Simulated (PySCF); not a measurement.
Gas-phase reaction: 3 CrO2Cl2 + O3 = 3 CrO3 + 3 Cl2

Computed with PySCF (xtb for GFN2) and rigid-rotor harmonic-oscillator thermochemistry at 1 bar. † marks an energy on the PBE0/def2-TZVP geometry and frequencies; other levels use their own. MP2 and CCSD(T) freeze the core. 6-31G* has spherical d functions here. All species are closed-shell singlets. MP2 isn't extrapolated to the basis-set limit. CCSD(T) isn't extrapolated to the basis-set limit. Strong static correlation: O3, CrO3. Warning, large T1 diagnostic: CrO2Cl2, CrO3, O3 (CCSD(T)/def2-SVP†, CCSD(T)/def2-TZVPP†).

| level | ΔH°(298 K), kJ |
|---|---|
| CCSD(T)/def2-SVP† | 515 |
| CCSD(T)/def2-TZVPP† | 509 |
| GFN2-xTB | (withheld) |
| HF/6-31G* | (withheld) |
| MP2/def2-TZVPP† | (withheld) |
| PBE0/def2-TZVP | 525 |
| ωB97M-V/def2-TZVP† | 491 |

### Question
Fill in the missing entries.

### Answer

- GFN2-xTB, ΔH°(298 K), kJ: 1027
- HF/6-31G*, ΔH°(298 K), kJ: 352
- MP2/def2-TZVPP†, ΔH°(298 K), kJ: 754
